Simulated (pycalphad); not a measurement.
**Effect of Cu content in Al-Cu**

All values are pycalphad results on the COST 507 light-alloy database (1999) (1 atm), not direct measurements. The data set is of 1999 and partly superseded. Amounts are mole fractions of atoms.

| alloy | liquidus (°C) | first solid | solidus (°C) | phases at 302 °C |
|---|---|---|---|---|
| Al-1Cu (at.%) | … | fcc | … | … |
| Al-1.5Cu (at.%) | 651 | fcc | 581 | fcc 0.96, ALCU_THETA 0.04 |
| Al-2Cu (at.%) | 648 | fcc | 563 | fcc 0.95, ALCU_THETA 0.05 |
| Al-3Cu (at.%) | 642 | fcc | 548 | fcc 0.92, ALCU_THETA 0.08 |

Q: What belongs in the gaps?

A: 
- Al-1Cu (at.%), liquidus (°C): 654
- Al-1Cu (at.%), solidus (°C): 603
- Al-1Cu (at.%), phases at 302 °C: fcc 0.98, ALCU_THETA 0.02

Database names, with the compositions (at.%) that they take in these runs: ALCU_THETA: Al 67 Cu 32.
